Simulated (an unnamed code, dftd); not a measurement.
Reaction: CH3F3Si (trifluoro(methyl)silane, SMILES [Si](C)(F)(F)F) → CH3 (SMILES [CH3], doublet) + SiF3 (SMILES F[Si](F)F, doublet) (the C-Si bond breaks)
Each species at its own B3LYP-D3(BJ)/def2-TZVP minimum (unnamed code).

Quantity: bond dissociation energy (electronic), in kJ/mol. Radicals and triplets start from unrestricted determinants; spin-orbit coupling is neglected. Cores are frozen in correlated methods. Rows without X2C or -DK are non-relativistic. CBS(X,Y): correlation extrapolated as X^-3, Hartree-Fock from the larger set. A bracket is a step between two methods taken in the basis named. The functionals are non-relativistic, so their misses hold any scalar relativity. Double hybrids freeze cores in their MP2 part. '+ core + X2C': CCSD(T) terms for core correlation (cc-pwCVTZ, 1s frozen past Ne) and scalar relativity (cc-pVTZ-DK).

| level | program | bond dissociation energy (kJ/mol) | difference against the last row |
|---|---|---|---|
| PBE-D4/def2-TZVPD | unnamed code + dftd4 | 424.8 | -24.4 |
| CAM-B3LYP-D3(BJ)/def2-TZVPD | unnamed code + dftd3 | 430.9 | -18.3 |
| B2PLYP-D4/def2-TZVPD | unnamed code + dftd4 | 429.9 | -19.3 |
| CCSD/CBS(cc-pV(T+d)Z,cc-pV(Q+d)Z) | unnamed code | 440.4 | -8.8 |
| CCSDT(Q)/cc-pV(D+d)Z | unnamed code | 429.2 | -20.0 |
| CCSD(T)/CBS(cc-pV(T+d)Z,cc-pV(Q+d)Z) + [CCSDT(Q) - CCSD(T)]/cc-pV(D+d)Z + core + X2C | unnamed code | 449.2 | 0.0 |
